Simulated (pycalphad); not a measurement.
CALPHAD calculation (pycalphad, COST 507 light-alloy database (1999)), 1 atm. The data set is of 1999 and partly superseded. Phase fractions are per mole of atoms.

Problem. Give the equilibrium state of Al-2.3Sn-9.02Zn (at.%) at 487 °C.

Solution. fcc, fraction 0.927, with 0.07 Sn, 7.3 Zn at.%; liquid, fraction 0.073, with 30.8 Sn, 31.5 Zn at.%.

Problem. Give the equilibrium state of Al-2.3Sn-9.02Zn (at.%) at 87 °C.

Solution. fcc, fraction 0.900, with <0.01 Sn, 1.5 Zn at.%; hcp (Zn), fraction 0.077, with <0.01 Sn, 99.91 Zn at.%; bct (Sn), fraction 0.023, with 99.63 Sn, 0.28 Zn at.%.
